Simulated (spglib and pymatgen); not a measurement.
TeAsHO5: a form to analyse

Space group P2₁/c (No. 14); a = 7.714 Å, b = 6.066 Å, c = 10.098 Å, α = 90.00°, β = 103.50°, γ = 90.00°

```csv
atom,site,symmetry,x,y,z
Te,4e,1,0.3798,0.3776,0.0798
H,4e,1,0.0602,0.6932,0.1944
As,4e,1,0.7849,0.1335,0.0841
O,4e,1,0.4251,0.1197,0.3990
O,4e,1,0.2005,0.1055,0.0023
O,4e,1,0.5915,0.1509,0.1438
O,4e,1,0.1853,0.6435,0.0136
O,4e,1,0.0376,0.6083,0.2714
```

Primitive lattice vectors (Å):
```
 7.7141   0.0000   0.0000
 0.0000   6.0659   0.0000
-2.3566   0.0000   9.8194
```

Problem. Compute the reciprocal basis b1, b2, b3 (a_i·b_j = 2π δ_ij).

Solution. rows in 1/Å:
```
0.8145  0.0000  0.1955
0.0000  1.0358  0.0000
0.0000  0.0000  0.6399
```

Zone volume 0.5398 Å⁻³.

Problem. Reduce the Γ-centred 6×7×5 Monkhorst–Pack mesh by symmetry and time reversal: how many points are left?

Solution. 64 of 210.

The structure is the DFT-relaxed one (GGA, GGA+U or r2SCAN) of Materials Project entry mp-1203323. By spglib and pymatgen, symprec 0.01 Å.
